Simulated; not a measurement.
**The valence band of MgH20Br4N4O4 as photoemission sees it**

What would valence photoemission of MgH20Br4N4O4 look like, and what sets its shape?

Program: an electronic-structure code. Level of theory: DFT, PBEsol, plane-wave PAW, default files, scalar-relativistic, in the first sound run; inputs show where later runs differ. Results are calculated unless marked as measured.

## 1. The structure

The cell holds 33 atoms: 4 Br, 1 Mg, 4 O, 4 N and 20 H. Its edges and angles: a = 7.541 Å, b = 7.586 Å, c = 8.777 Å, α = 65.2°, β = 86.8°, γ = 83.0°.

## 2. The base run

The base run gives the projected DOS, from which the spectra are built. The DOS is taken on a denser mesh than the density.

input.yaml reads:

```yaml
crystal:
  lattice:
    - [7.5406904308, 0.0, 0.0]
    - [0.9307476361, 7.5284661914, 0.0]
    - [0.4868958041, 3.6479456598, 7.9681512294]
  atoms:
    - { symbol: Br, position: [0.86895025, 0.15437288, 0.11521135] }
    - { symbol: Br, position: [0.64404456, 0.16133563, 0.68601022] }
    - { symbol: Br, position: [0.14354279, 0.90128707, 0.81982081] }
    - { symbol: Br, position: [0.40866833, 0.83637099, 0.31091536] }
    - { symbol: Mg, position: [0.84880602, 0.97020987, 0.93507903] }
    - { symbol: O, position: [0.6350505, 0.74203282, 0.64033041] }
    - { symbol: O, position: [0.73419805, 0.73879942, 0.10158393] }
    - { symbol: O, position: [0.34950553, 0.25421551, 0.34132321] }
    - { symbol: O, position: [0.22596507, 0.30456345, 0.887414] }
    - { symbol: "N", position: [0.02752231, 0.61206218, 0.55638531] }
    - { symbol: "N", position: [0.48234205, 0.55991273, 0.04452332] }
    - { symbol: "N", position: [0.97084484, 0.41733988, 0.37690684] }
    - { symbol: "N", position: [0.51564186, 0.46716153, 0.92971893] }
    - { symbol: H, position: [0.62925753, 0.87071541, 0.64416079] }
    - { symbol: H, position: [0.65625318, 0.77954651, 0.18058041] }
    - { symbol: H, position: [0.36742495, 0.1271011, 0.33102308] }
    - { symbol: H, position: [0.25509765, 0.1862917, 0.86715851] }
    - { symbol: H, position: [0.56519467, 0.76544249, 0.53858131] }
    - { symbol: H, position: [0.90609386, 0.51162373, 0.26749133] }
    - { symbol: H, position: [0.41469596, 0.23036275, 0.44283109] }
    - { symbol: H, position: [0.12861842, 0.2696025, 0.97160188] }
    - { symbol: H, position: [0.55408783, 0.57391797, 0.81124849] }
    - { symbol: H, position: [0.99671115, 0.50419454, 0.45665949] }
    - { symbol: H, position: [0.44075051, 0.45457081, 0.15767565] }
    - { symbol: H, position: [0.09234464, 0.52250507, 0.66655075] }
    - { symbol: H, position: [0.624403, 0.36061081, 0.97637906] }
    - { symbol: H, position: [0.88950969, 0.31135, 0.44504188] }
    - { symbol: H, position: [0.37551101, 0.66636637, 0.99684614] }
    - { symbol: H, position: [0.10665135, 0.72087038, 0.49090059] }
    - { symbol: H, position: [0.40457365, 0.40108886, 0.91698801] }
    - { symbol: H, position: [0.09104122, 0.35240265, 0.35191193] }
    - { symbol: H, position: [0.64535707, 0.66448852, 0.06942368] }
    - { symbol: H, position: [0.90874753, 0.67322188, 0.5857852] }
kpoints:
  mp_grid: { grid: [4, 4, 4] }
  band_path:
    path:
      - [[0.0, 0.0, 0.0], [0.0, 0.0, 0.5]]
      - [[0.5, 0.0, 0.0], [0.0, 0.0, 0.0], [0.0, 0.5, 0.0]]
      - [[0.5, 0.5, 0.5], [0.0, 0.0, 0.0], [0.5, 0.5, 0.0]]
      - [[0.0, 0.5, 0.5], [0.0, 0.0, 0.0], [0.5, 0.0, 0.5]]
    npoints: 8
scf:
  occupations: { method: fermi_dirac, width: 0.02 }
  n_extra_bands: 40
hamiltonian:
  xc: pbesol
  pseudopotentials: { kind: paw }
output:
  forces: true
  stress: true
  dos:
    projected:
      site_lists:
        Br: [0, 1, 2, 3]
        Mg: [4]
        O: [5, 6, 7, 8]
        "N": [9, 10, 11, 12]
        H: [13, 14, 15, 16, 17, 18, 19, 20, 21, 22, 23, 24, 25, 26, 27, 28, 29, 30, 31, 32]
    de: 0.05
    e_range: [-30, 12]
    nscf_kmesh: { grid: [6, 6, 6] }
  fatbands: true
```

Command:

```console
$ dft run input.yaml --threads 4 --pin off --max-ram 12288MiB --backend cpu --events-out ev --progress --plain --runs-dir out
```

Numbers of over 12 decimals in the logs are rounded to 6 here.

The program printed:

```text
scf.n_extra_bands = 40 over 51 filled bands (N_el = 102.0): the run solves 91 bands
Engine: dft, aarch64-unknown-linux-gnu
Pseudopotentials: kind: paw
Pseudopotential: Br, paw, valence charge 7, recommended cutoff 420 eV (normal), Br.paw
Pseudopotential: Mg, paw, valence charge 10, recommended cutoff 420 eV (normal), Mg.paw
Pseudopotential: O, paw, valence charge 6, recommended cutoff 420 eV (normal), O.paw
Pseudopotential: N, paw, valence charge 5, recommended cutoff 420 eV (normal), N.paw
Pseudopotential: H, paw, valence charge 1, recommended cutoff 420 eV (normal), H.paw
Functional definition: PBEsol
  exchange = pbesol_x
  correlation = pbesol_c
Crystal: 33 atoms, lattice volume = 452.351 Å³
Basis set: ecut = 420 eV, 8853 PW (Γ), exchange–correlation on 108×108×120 points (8 copies of the dense FFT grid, shifted against one another)
Bands: 91, of which v1, the nominal top of the filled ones, is band 51 counted from 1 (50 counted from 0)
Symmetry: 1 space group operations
Space group: P1 (ITA 1), of the structure as read, at distance tolerance 7.7e-5 Å
k-points: 36 of 64 (time reversal used)
Non-local potential: Br, projectors of the file, l = 0: 2, l = 1: 2, l = 2: 2
Non-local potential: Mg, projectors of the file, l = 0: 3, l = 1: 2, l = 2: 1
Non-local potential: O, projectors of the file, l = 0: 2, l = 1: 2, l = 2: 1
Non-local potential: N, projectors of the file, l = 0: 2, l = 1: 2, l = 2: 1
Non-local potential: H, projectors of the file, l = 0: 2, l = 1: 1
PAW form: soft (Blöchl's): semilocal exchange-correlation on the pseudo side does not see the compensation charge
PAW frozen core: Br, regenerated for the run's functional, and the local potential with it (the file was generated under x = pbe(κ = 0.804, μ = 0.219515), c = pbe(β = 0.066725))
PAW frozen core: Mg, regenerated for the run's functional, and the local potential with it (the file was generated under x = pbe(κ = 0.804, μ = 0.219515), c = pbe(β = 0.066725))
PAW frozen core: O, regenerated for the run's functional, and the local potential with it (the file was generated under x = pbe(κ = 0.804, μ = 0.219515), c = pbe(β = 0.066725))
PAW frozen core: N, regenerated for the run's functional, and the local potential with it (the file was generated under x = pbe(κ = 0.804, μ = 0.219515), c = pbe(β = 0.066725))
PAW one-centre angular grid: Br, 110 points (default); XC on 64 Gauss nodes
PAW one-centre angular grid: Mg, 110 points (default); XC on 64 Gauss nodes
PAW one-centre angular grid: O, 110 points (default); XC on 64 Gauss nodes
PAW one-centre angular grid: N, 110 points (default); XC on 64 Gauss nodes
PAW one-centre angular grid: H, 110 points (default); XC on 64 Gauss nodes
Initial density: superposition of atomic densities (neutral atoms: chi_scale 0, normalization atom), corrected by the library's trained network
Initial wavefunctions: pseudopotential atomic-orbital guess
Functional: x = pbesol(κ = 0.804, μ = 0.123457), c = pbesol(β = 0.046)
SCF iter   1: F=—  HF=-16943.338121 eV  |F-HF|=—  |Δ(HF+E_count)|=         —  Δρ=4.94e-3  dr2=1.22e-1  ethr=1.77e-3  ⟨swp⟩=6.2  Hψ=16044  notcnv=0  defer=924
preconditioner: auto → Resta (q_TF=auto, 2.129 Å⁻¹)  ε∞=2.2  [insulator: Δε(μ)=4.123 eV  Ē_g=14.356 eV  σ=0.020 eV  W_gap=1.00  n_scr=70 (ndim 8)  ℏωp=16.0 eV  f_vac=0.206  D(μ)=0.00/eV (n_scr^D=0)  ε∞_Penn≈2.2]
SCF iter   2: F=—  HF=-16943.303296 eV  |F-HF|=—  |Δ(HF+E_count)|=   3.48e-2  Δρ=2.05e-3  dr2=1.68e-2  ethr=1.20e-4  ⟨swp⟩=2.1  Hψ=5195  notcnv=0  defer=1216
SCF iter   3: F=—  HF=-16943.300174 eV  |F-HF|=—  |Δ(HF+E_count)|=   3.12e-3  Δρ=8.54e-4  dr2=4.61e-3  ethr=1.64e-5  ⟨swp⟩=2.0  Hψ=3868  notcnv=0  defer=1216
SCF iter   4: F=—  HF=-16943.299909 eV  |F-HF|=—  |Δ(HF+E_count)|=   2.65e-4  Δρ=3.35e-4  dr2=5.15e-4  ethr=4.52e-6  ⟨swp⟩=2.0  Hψ=3724  notcnv=0  defer=1216
SCF iter   5: F=—  HF=-16943.299902 eV  |F-HF|=—  |Δ(HF+E_count)|=   7.78e-6  Δρ=1.01e-4  dr2=5.14e-5  ethr=5.05e-7  ⟨swp⟩=2.0  Hψ=3624  notcnv=0  defer=1216
SCF iter   6: F=—  HF=-16943.300220 eV  |F-HF|=—  |Δ(HF+E_count)|=   3.18e-4  Δρ=2.77e-5  dr2=3.48e-6  ethr=5.04e-8  ⟨swp⟩=2.0  Hψ=4413  notcnv=0  defer=1216
SCF iter   7: F=—  HF=-16943.300223 eV  |F-HF|=—  |Δ(HF+E_count)|=   3.56e-6  Δρ=1.35e-5  dr2=7.28e-7  ethr=3.41e-9  ⟨swp⟩=2.0  Hψ=3765  notcnv=0  defer=1216
SCF iter   8: F=-16943.300224 eV  HF=-16943.300224 eV  |F-HF|=6.86e-8  |Δ(HF+E_count)|=   3.78e-7  Δρ=4.08e-6  dr2=6.82e-8  ethr=9.80e-11  ⟨swp⟩=15.1  Hψ=24327  notcnv=0
SCF 1 converged in 8 iterations: F = -16943.300224 eV  dr2 = 6.82e-8
  greatest PAW one-centre occupation: 1.000 electrons in one spin orbital (limit 2), on the Mg atom at site 4 (counted from 0), in its partial waves of l = 0
NSCF: frozen V_eff on 60 k-points
NSCF: frozen V_eff on 112 k-points
SCF converged after 8 iterations
Free energy (F): -16943.300224 eV
Harris-Foulkes:  -16943.300224 eV  (|F-HF|=6.86e-8)
Internal energy: -16943.300224 eV  (E = F + TS)
E sigma→0 (E₀):  -16943.300224 eV
Fermi energy:    1.143900 eV
--- Per-component energies (eV) ---
  E_band       = -1121.535795
  E_kinetic    = 2104.879636
  E_local      = -7882.481908  (includes V_loc(G=0)·N_el)
  E_nonlocal   = 788.771780
  E_hartree    = 2763.358495
  E_xc         = -1772.171669
  E_vxc        = -1347.920277  (∫ρ·V_xc dr)
  E_paw        = -10207.074951  (= ΣΔE_a)
  E_vpaw       = -311.487745  (= ΣTr[D̂ρ^β])
  E_aug_tail   = -0.013022  (compensation charges beyond the density's cutoff)
  E_ewald      = -2739.250075
  E_core_change = 0.681491  (= ΣΔE_core)
  E_smearing   = -0.000000  (= −TS)
  E_closure    = 0.000000  (closes the sum)
  Σ components = -16943.300224   (vs F -16943.300224, Δ=0.00e0)
--- Forces (eV/Å), atoms counted from 1 ---
  atom   1  Br    -0.02332143    -0.03649386    -0.11294376
  atom   2  Br     0.01142922    -0.06589269     0.05170302
  atom   3  Br    -0.02898972     0.05567926     0.05627820
  atom   4  Br     0.08076979     0.06807036     0.04364712
  atom   5  Mg    -0.03601312    -0.00070338     0.04444828
  atom   6  O      0.04794899    -0.07082302     0.09681976
  atom   7  O      0.11517804     0.05039397    -0.04576381
  atom   8  O     -0.05682725     0.08013083    -0.07202458
  atom   9  O      0.05225286     0.09590806    -0.06534179
  atom  10  N     -0.07264325    -0.15931977    -0.11177602
  atom  11  N      0.23885973    -0.25274492    -0.25626536
  atom  12  N      0.05083603     0.07890222     0.08283536
  atom  13  N     -0.06726756     0.33116905     0.24310714
  atom  14  H      0.00683466     0.06704704     0.00391281
  atom  15  H     -0.08045578     0.05024311     0.03313605
  atom  16  H     -0.00752928    -0.05739142     0.01769124
  atom  17  H     -0.01755830    -0.06243017    -0.01521186
  atom  18  H     -0.03118569     0.02543204    -0.06404713
  atom  19  H     -0.06285807     0.04779740    -0.12145821
  atom  20  H     -0.00913644    -0.01208827     0.01867141
  atom  21  H     -0.04252223    -0.04163596     0.00649154
  atom  22  H      0.07847611     0.07448452    -0.18067265
  atom  23  H      0.03300015     0.07761777     0.06823572
  atom  24  H     -0.06960866    -0.08882318     0.15099963
  atom  25  H      0.06769005    -0.05410993     0.14407440
  atom  26  H      0.13513790    -0.12239880     0.07086021
  atom  27  H     -0.07781675    -0.07247894     0.10283532
  atom  28  H     -0.12081773     0.09870913    -0.09653787
  atom  29  H      0.10803904     0.05733868    -0.07869360
  atom  30  H     -0.17570699    -0.10499378    -0.02197500
  atom  31  H      0.16621736    -0.09182612     0.00321945
  atom  32  H     -0.09356053    -0.03543882    -0.01692645
  atom  33  H     -0.11887983     0.07082697     0.02078317
  max |Σ_I F_I| component: 1.57e-4 eV/Å
--- Stress (GPa, compression-positive) ---
       -0.541755      -0.042092       0.037956
       -0.042091      -0.551754      -0.161083
        0.037956      -0.161083      -0.493525
  P = ⅓ Tr σ = -0.5290 GPa (-5.290 kbar)
--- Band table (eV; the first three rows and the last of 36) ---
  k-point 0: bands = [... 47 lower, -1.2867, -1.0942, -0.9993, -0.9408, 3.1455, 5.2032, 5.4892, 5.7457, ... 36 higher]
  k-point 1: bands = [... 47 lower, -1.2917, -1.1024, -1.0075, -0.9464, 3.4259, 4.8875, 5.4611, 5.5502, ... 36 higher]
  k-point 2: bands = [... 47 lower, -1.2970, -1.1121, -1.0133, -0.9500, 4.0203, 4.2299, 5.3934, 5.5395, ... 36 higher]
  k-point 35: bands = [... 47 lower, -1.3482, -1.1633, -1.0159, -0.9438, 4.7269, 4.9167, 5.0263, 5.2992, ... 36 higher]
```

Run time: 6 min. Hardware: 4 threads of Arm Neoverse V1, shared host; peak memory 2.8 GiB; 24 min of CPU time.

In the SCF lines HF is the Harris–Foulkes energy and dr2 the Hartree energy of the density residual, in eV; the loop may stop once dr2 is under the threshold and the program's other checks hold. Hψ counts applications of the Hamiltonian.

This step gave:

| Property | Result |
| --- | --- |
| free energy | -16943.3002 eV |
| Fermi energy | 1.144 eV |
| symmetry operations | 1 |
| pressure | -0.5290 GPa |
| gap on the k-mesh | 4.065 eV |
| zero of energy | valence-band maximum |
| share of occupied states in no projected shell | 0.0086 of the occupied states in the window |
| gap on the path | 4.065 eV |
| least direct gap on the path | 4.086 eV |
| valence top on path | 0 eV |

The electronic bands at the labelled points (eV, zero at the valence-band maximum; v1 is the highest filled band, c1 the lowest empty one):

| point | v4 | v3 | v2 | v1 | c1 | c2 | c3 |
| --- | --- | --- | --- | --- | --- | --- | --- |
| Γ | -0.37 | -0.17 | -0.08 | -0.02 | 4.07 | 6.12 | 6.41 |
| halfway | -0.37 | -0.18 | -0.09 | -0.03 | 4.35 | 5.81 | 6.38 |
| X | -0.38 | -0.19 | -0.09 | -0.03 | 4.94 | 5.15 | 6.31 |
| jump to Y | -0.42 | -0.22 | -0.09 | 0.00 | 5.08 | 5.36 | 6.14 |
| halfway | -0.40 | -0.20 | -0.09 | -0.01 | 4.40 | 6.02 | 6.18 |
| Γ | -0.37 | -0.17 | -0.08 | -0.02 | 4.07 | 6.12 | 6.41 |
| halfway | -0.38 | -0.20 | -0.07 | -0.04 | 4.40 | 6.10 | 6.32 |
| Z | -0.40 | -0.23 | -0.08 | -0.05 | 4.94 | 5.68 | 6.24 |
| jump to R | -0.43 | -0.24 | -0.10 | -0.02 | 5.65 | 5.84 | 5.95 |
| halfway | -0.43 | -0.21 | -0.09 | -0.02 | 4.65 | 5.95 | 6.37 |
| Γ | -0.37 | -0.17 | -0.08 | -0.02 | 4.07 | 6.12 | 6.41 |
| halfway | -0.42 | -0.21 | -0.08 | -0.03 | 4.65 | 6.07 | 6.34 |
| T | -0.45 | -0.23 | -0.09 | -0.01 | 5.55 | 5.98 | 6.03 |
| jump to U | -0.39 | -0.26 | -0.07 | -0.05 | 5.03 | 5.48 | 6.27 |
| halfway | -0.39 | -0.22 | -0.08 | -0.04 | 4.39 | 6.11 | 6.33 |
| Γ | -0.37 | -0.17 | -0.08 | -0.02 | 4.07 | 6.12 | 6.41 |
| halfway | -0.41 | -0.19 | -0.10 | -0.01 | 4.65 | 5.69 | 6.27 |
| V | -0.41 | -0.21 | -0.09 | 0.00 | 5.33 | 5.53 | 6.10 |

Of the projections kept (Br p, Mg s, O s, O p, N s, N p, H s, not projected), the largest for each band there; the rest of the weight can lie on other orbitals:

| point | v4 | v3 | v2 | v1 | c1 | c2 | c3 |
| --- | --- | --- | --- | --- | --- | --- | --- |
| Γ | Br p 0.84 | Br p 0.87 | Br p 0.92 | Br p 0.94 | H s 0.40 | not projected 0.31 | not projected 0.60 |
| X | Br p 0.92 | Br p 0.85 | Br p 0.90 | Br p 0.93 | Mg s 0.30 | H s 0.47 | H s 0.35 |
| Y | Br p 0.84 | Br p 0.88 | Br p 0.90 | Br p 0.93 | Mg s 0.31 | H s 0.49 | not projected 0.36 |
| Γ | Br p 0.84 | Br p 0.87 | Br p 0.92 | Br p 0.94 | H s 0.40 | not projected 0.31 | not projected 0.60 |
| Z | Br p 0.88 | Br p 0.89 | Br p 0.91 | Br p 0.93 | Mg s 0.31 | H s 0.43 | not projected 0.54 |
| R | Br p 0.88 | Br p 0.87 | Br p 0.92 | Br p 0.93 | Mg s 0.33 | not projected 0.44 | not projected 0.39 |

The DOS has structure finer than the step of the table below, so its rows give means over 2 eV, whole bins alone (the curve runs from -21.3 to 11.3 eV). Peaks (eV: height): total -7.1: 44.2, -6.8: 40, -1.8: 27.9, -0.1: 39.9; Br 4p -1.5: 14.8, -0.8: 21.7, -0.5: 18.2, -0.1: 36.8; O 2p -7.1: 29.7, -5.3: 13.4, -4.1: 13.7, -1.8: 21.4; N 2p -8.5: 13.9, -6.8: 19.4, -6.2: 13.3, -5.6: 15.0; H 1s -16.9: 7.48, -7.1: 12.4, -6.8: 11.0, -5.6: 9.16.

* holds the states left over by the projection beside any projected weight of its own. Table of DOS by E, zero at the valence-band maximum; means over each step; 7 of 10 lines; values in states/eV/cell:

| E (eV) | total | Br 4p | O 2p | N 2p | H 1s | Br 4s | O 2s |
| --- | --- | --- | --- | --- | --- | --- | --- |
| -20 | 4.79 | 5.2e-4 | 0.0897 | 0.0847 | 1.17 | 7.2e-5 | 2.75 |
| -18 | 0.209 | 0 | 0.00467 | 0.00299 | 0.0479 | 0 | 0.132 |
| -16 | 2.00 | 4.4e-5 | 6.7e-4 | 0.0209 | 0.726 | 9.4e-5 | 0.00379 |
| -14 | 1.26 | 5.5e-4 | 0.00451 | 0.164 | 0.297 | 0.244 | 0.00659 |
| -12 | 3.74 | 0.00320 | 0.00757 | 0.00609 | 0.0941 | 3.54 | 0.0104 |
| -10 | 0 | 0 | 0 | 0 | 0 | 0 | 0 |
| -8 | 4.89 | 0.0313 | 1.70 | 1.82 | 1.23 | 0.0229 | 0.00322 |
| -6 | 9.11 | 0.0663 | 2.09 | 4.13 | 2.55 | 0.0345 | 0.0762 |
| -4 | 3.00 | 0.0987 | 2.04 | 0.284 | 0.212 | 0.00819 | 0.277 |
| -2 | 8.75 | 3.51 | 3.76 | 0.925 | 0.143 | 0.0221 | 0.0331 |
| 0 | 9.25 | 7.64 | 0.430 | 0.908 | 0.126 | 0.00308 | 0.00991 |
| 2 | 0 | 0 | 0 | 0 | 0 | 0 | 0 |
| 4 | 0.508 | 0.0296 | 0.00975 | 0.00984 | 0.177 | 0.0228 | 0.0330 |
| 6 | 5.79 | 0.189 | 0.116 | 0.299 | 1.71 | 0.0545 | 0.244 |
| 8 | 12.1 | 0.165 | 0.249 | 0.689 | 2.30 | 0.0160 | 0.139 |
| 10 | 14.2 | 0.137 | 0.563 | 0.896 | 3.68 | 0.0140 | 0.0788 |

Sums over each group's atoms; a table of it gives point samples, which can step over narrow peaks. DOS of the group against E, zero at the valence-band maximum; 7 of 8 lines; values in states/eV:

| E (eV) | Br: Br 4p | O: O 2p | N: N 2p | H: H 1s | Br: Br 4s | O: O 2s | N: N 2s |
| --- | --- | --- | --- | --- | --- | --- | --- |
| -20 | 0 | 5.8e-4 | 0.00686 | 0.0323 | 0 | 0.0196 | 0.0594 |
| -18 | 0 | 0 | 0 | 0 | 0 | 0 | 0 |
| -16 | 0 | 0 | 0 | 0 | 0 | 0 | 0 |
| -14 | 0 | 0 | 0 | 0 | 0 | 0 | 0 |
| -12 | 0.00287 | 0.0500 | 0.00670 | 0.468 | 9.28 | 0.0638 | 0.00713 |
| -10 | 0 | 0 | 0 | 0 | 0 | 0 | 0 |
| -8 | 0 | 0 | 0 | 0 | 0 | 0 | 0 |
| -6 | 0 | 0 | 0 | 0 | 0 | 0 | 0 |
| -4 | 0.347 | 6.83 | 0.708 | 0.699 | 0.0294 | 0.883 | 0.172 |
| -2 | 2.31 | 7.14 | 1.56 | 0.261 | 0.0363 | 0.0396 | 0.255 |
| 0 | 18.2 | 0.911 | 0.166 | 0.298 | 0.00850 | 0.0289 | 0.0200 |
| 2 | 0 | 0 | 0 | 0 | 0 | 0 | 0 |
| 4 | 1.8e-4 | 5.9e-5 | 5.9e-5 | 0.00181 | 2.3e-4 | 3.4e-4 | 4.1e-4 |
| 6 | 0.128 | 0.0711 | 0.214 | 1.19 | 0.0363 | 0.160 | 0.320 |
| 8 | 0.161 | 0.225 | 0.573 | 2.09 | 0.0134 | 0.122 | 0.270 |
| 10 | 0.159 | 0.707 | 0.824 | 3.99 | 0.0147 | 0.0796 | 0.194 |

This run's widths, added to any smearing of the DOS itself: Gaussian 0.45 eV, Lorentzian 0.05 eV plus 0.05 an eV of depth. Intensity against binding energy, zero at the valence-band maximum; values in % of the maximum within 13 eV:

| binding energy (eV) | 21.2 eV | 150 eV | 1486.7 eV | 9251.7 eV |
| --- | --- | --- | --- | --- |
| -1 | 1.04 | 1.15 | 0.950 | 0.697 |
| 0 | 57.3 | 36.2 | 66.6 | 45.5 |
| 1 | 91.3 | 77.4 | 86.5 | 58.2 |
| 2 | 46.6 | 83.3 | 22.7 | 14.0 |
| 3 | 11.8 | 23.8 | 5.45 | 3.48 |
| 4 | 22.7 | 56.3 | 7.90 | 3.90 |
| 5 | 16.2 | 28.0 | 3.01 | 1.74 |
| 6 | 26.7 | 30.9 | 2.02 | 1.15 |
| 7 | 53.5 | 85.0 | 5.26 | 2.95 |
| 8 | 16.4 | 20.8 | 1.64 | 1.49 |
| 9 | 4.77 | 6.40 | 1.15 | 1.71 |
| 10 | 1.11 | 2.66 | 1.60 | 2.98 |
| 11 | 0.565 | 3.52 | 4.11 | 8.36 |
| 12 | - | 15.3 | 25.6 | 54.5 |
| 13 | - | 24.5 | 41.1 | 87.5 |
| 14 | - | 15.0 | 9.02 | 13.2 |
| 15 | - | 15.4 | 6.29 | 5.60 |
| 16 | - | 10.6 | 4.20 | 3.21 |
| 17 | - | 15.4 | 5.69 | 3.34 |
| 18 | - | 13.6 | 5.60 | 3.17 |
| 19 | - | 55.1 | 22.8 | 11.3 |
| 20 | - | 34.3 | 13.7 | 6.75 |
| 21 | - | 7.90 | 3.21 | 1.73 |

Maxima picked by a test of local sharpness, so broad peaks and shoulders can be missing; peaks within 0.45 eV of a curve's cut are left out. Valence peaks, by row:

| photon energy (eV) | binding energy (eV) | height (% of the maximum within 13 eV) | main shell | its share (%) |
| --- | --- | --- | --- | --- |
| 21.2 | 8.277 | 19.63 | N 2p | 70.08 |
| 21.2 | 6.927 | 55.21 | O 2p | 43.42 |
| 21.2 | 5.527 | 41.33 | N 2p | 58.64 |
| 21.2 | 3.777 | 25.56 | O 2p | 73.88 |
| 21.2 | 2.727 | 17.1 | O 2p | 61.36 |
| 21.2 | 0.8274 | 100 | Br 4p | 77.33 |
| 150 | 19.28 | 64.68 | O 2s | 83.69 |
| 150 | 16.83 | 16.13 | N 2s | 76.94 |
| 150 | 15.28 | 17.21 | N 2s | 83.76 |
| 150 | 14.28 | 17.56 | N 2s | 72.22 |
| 150 | 12.78 | 27.23 | Br 4s | 88.82 |
| 150 | 8.227 | 23.22 | N 2p | 68.51 |
| 150 | 6.977 | 86.21 | O 2p | 71.53 |
| 150 | 5.427 | 53.08 | N 2p | 48.79 |
| 150 | 3.777 | 63.25 | O 2p | 74.45 |
| 150 | 2.727 | 32.75 | O 2p | 79.9 |
| 150 | 1.777 | 100 | O 2p | 80.42 |
| 150 | 0.9274 | 79.05 | Br 4p | 47.18 |
| 1487 | 19.28 | 26.61 | O 2s | 88.79 |
| 1487 | 16.83 | 5.916 | N 2s | 70.39 |
| 1487 | 15.28 | 6.663 | N 2s | 72.58 |
| 1487 | 12.78 | 46.81 | Br 4s | 97.85 |
| 1487 | 6.977 | 5.331 | O 2p | 48.08 |
| 1487 | 5.327 | 4.503 | O 2s | 30.2 |
| 1487 | 3.827 | 8.834 | O 2s | 48.34 |
| 1487 | 0.7774 | 100 | Br 4p | 97.4 |
| 1487 | 0.2274 | 86.59 | Br 4p | 98.84 |
| 9252 | 19.28 | 13.09 | O 2s | 87.67 |
| 9252 | 12.78 | 100 | Br 4s | 99.5 |
| 9252 | 3.827 | 4.305 | O 2s | 48.18 |
| 9252 | 0.7774 | 67.63 | Br 4p | 98.57 |
| 9252 | 0.2274 | 59.03 | Br 4p | 99.23 |

[end of part 1 of 3]

[Logs are printed without paths, hosts, clocks, repeated set-up lines and the standing remarks that a program may print on its own settings, such as how far it seeks lower states.]

[Hosts, paths, dates, database ids (printed as entryN), source tags and the programs' standing remarks are cut or masked in the printed files.]

[Maps of the electrostatic potential energy from the program leave out the sawtooth potential of an applied field or a dipole correction, so their vacuum need not be flat; work functions include it.]

[Peak lists hold at most the 14 tallest peaks of each spectrum; further lines can be left out.]
